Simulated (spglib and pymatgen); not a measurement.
**La2Ru2I: a form to analyse**

```
La2Ru2I
1.0
    4.33604     0.00000     0.00000
   -2.16802     3.75512     0.00000
    0.00000     0.00000    17.86771
La Ru I
4 4 2
Direct
  0.00000   0.00000   0.60508
  0.00000   0.00000   0.39492
  0.00000   0.00000   0.10508
  0.00000   0.00000   0.89492
  0.66667   0.33333   0.00601
  0.33333   0.66667   0.99399
  0.33333   0.66667   0.50601
  0.66667   0.33333   0.49399
  0.66667   0.33333   0.75000
  0.33333   0.66667   0.25000
```

### Question
Reduce this cell to its standard setting and name the space group.

### Answer
Hexagonal, point group 6/mmm, Pearson symbol hP10; the primitive cell holds 10 atoms. Sites, in one of the equivalent choices of origin:

Space group P6₃/mmc (No. 194); a = b = 4.3360 Å, c = 17.8677 Å, α = β = 90.00°, γ = 120.00°

```json
[
 {"atom": "La", "site": "4e", "symmetry": "3m.", "x": "0.0000", "y": "0.0000", "z": "0.1051"},
 {"atom": "Ru", "site": "4f", "symmetry": "3m.", "x": "0.6667", "y": "0.3333", "z": "0.0060"},
 {"atom": "I", "site": "2c", "symmetry": "-6m2", "x": "0.3333", "y": "0.6667", "z": "0.2500"}
]
```

Structure: Materials Project mp-1205711, relaxed with DFT. By spglib and pymatgen, symprec 0.01 Å.
